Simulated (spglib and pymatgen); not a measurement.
The cell below is in an arbitrary setting: basis, origin, orientation and order of atoms are not standard.

```xyz
8
Lattice="10.7964 -6.2333 0.0000 -3.5988 6.2333 -5.7563 0.0000 0.0000 5.7563" Properties=species:S:1:pos:R:3 pbc="T T T"
Er     3.3990    -1.2809     3.2259
Er    -0.1626     0.7754     0.3477
Er     1.6182     1.8035    -2.5304
Er    -1.9806     3.9242     0.3477
Er     3.3991     0.7754     0.3477
Er     7.0351    -1.2809    -2.5304
Pm     5.2170    -2.3305     0.3477
Pm     8.8158    -4.4082     3.2259
```

### Question
Determine the space group and list the independent atoms.

### Answer
Hexagonal, point group 6/mmm, Pearson symbol hP8; the primitive cell holds 8 atoms. Sites, in one of the equivalent choices of origin:

Space group P6₃/mmc (No. 194); a = 7.1976 Å, b = 7.1976 Å, c = 5.7563 Å, α = 90.00°, β = 90.00°, γ = 120.00°

```tsv
atom	site	symmetry	x	y	z
Pm	2d	-6m2	0.6667	0.3333	0.2500
Er	6h	mm2	0.1649	0.3299	0.2500
```

Coordinates from mp-1186568 of the Materials Project (computed, not measured). By spglib and pymatgen, symprec 0.01 Å.
